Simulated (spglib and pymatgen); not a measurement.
```
MnS2
1.0
    0.00000     4.81327     4.81327
    4.81327     0.00000     4.81327
    4.81327     4.81327     0.00000
Mn S
4 8
Direct
  0.12500   0.12500   0.62500
  0.12500   0.62500   0.12500
  0.12500   0.12500   0.12500
  0.62500   0.12500   0.12500
  0.36851   0.36851   0.36851
  0.35553   0.88149   0.88149
  0.36851   0.36851   0.89447
  0.88149   0.35553   0.88149
  0.89447   0.36851   0.36851
  0.88149   0.88149   0.88149
  0.36851   0.89447   0.36851
  0.88149   0.88149   0.35553
```

Task: Compute the reciprocal basis b1, b2, b3 (a_i·b_j = 2π δ_ij).

Result: rows in 1/Å:
```
-0.6527   0.6527   0.6527
 0.6527  -0.6527   0.6527
 0.6527   0.6527  -0.6527
```

Zone volume 1.112 Å⁻³.

Task: How many irreducible k-points remain of a Γ-centred 6×6×6 mesh, with time reversal?

Result: 16 of 216.

Coordinates from mp-1386044 of the Materials Project (computed, not measured). (spglib and pymatgen; tolerance 0.01 Å.)
